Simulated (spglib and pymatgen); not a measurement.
```cif
data_Cl18Fe3K9Na3
_chemical_formula_sum 'K9 Na3 Fe3 Cl18'
_space_group_name_H-M_alt 'R-3m :H'
_space_group_IT_number 166
_space_group_name_Hall '-R 3 2"'
_cell_length_a 12.86098
_cell_length_b 12.86098
_cell_length_c 6.93520
_cell_angle_alpha 90.000
_cell_angle_beta 90.000
_cell_angle_gamma 120.000
loop_
_atom_site_label
_atom_site_type_symbol
_atom_site_symmetry_multiplicity
_atom_site_Wyckoff_symbol
_atom_site_fract_x
_atom_site_fract_y
_atom_site_fract_z
_atom_site_occupancy
K1 K 9 e 0.00000 0.50000 0.00000 1
Na1 Na 3 a 0.00000 0.00000 0.00000 1
Fe1 Fe 3 b 0.00000 0.00000 0.50000 1
Cl1 Cl 18 h 0.18255 0.09127 0.28579 1
```

Which lines does a powder of this crystal give with neutron radiation (λ = 1.5401 Å)?

Simulated powder pattern, neutron, λ = 1.5401 Å (kinematic, ideal powder, no thermal factors, coherent scattering alone; the 30 strongest lines at most, above 1 %, up to 2θ = 90°):

```tsv
2θ (°)	I/Imax (%)	hkl
13.76	79	(1 1 -2 0)
15.03	29	(1 0 -1 1)
20.43	17	(0 2 -2 1)
26.90	26	(0 1 -1 2)
31.67	100	(1 3 -4 1)
33.44	54	(1 2 -3 2)
34.68	85	(4 0 -4 1)
41.55	89	(0 4 -4 2)
42.11	37	(3 3 -6 0)
46.21	53	(3 0 -3 3)+(0 3 -3 3)
51.16	24	(5 2 -7 0)
54.74	40	(4 1 -5 3)+(1 4 -5 3)
56.79	30	(3 4 -7 2)
57.24	60	(4 4 -8 0)
59.54	32	(7 0 -7 1)+(3 5 -8 1)
60.64	24	(6 1 -7 2)
61.24	22	(1 3 -4 4)
63.09	18	(4 0 -4 4)
68.04	18	(0 1 -1 5)
68.68	22	(0 8 -8 1)
71.39	21	(4 4 -8 3)
73.17	31	(8 0 -8 2)
75.42	25	(4 3 -7 4)
76.52	40	(1 7 -8 3)+(7 1 -8 3)
81.60	30	(3 7 -10 2)
82.12	26	(7 0 -7 4)+(3 5 -8 4)
87.25	27	(3 8 -11 1)
88.20	17	(5 6 -11 2)+(9 1 -10 2)
88.29	39	(3 4 -7 5)
88.49	25	(0 3 -3 6)+(3 0 -3 6)
```

Structure: Materials Project mp-752477, relaxed with DFT. Analysis: spglib and pymatgen, 0.01 Å.
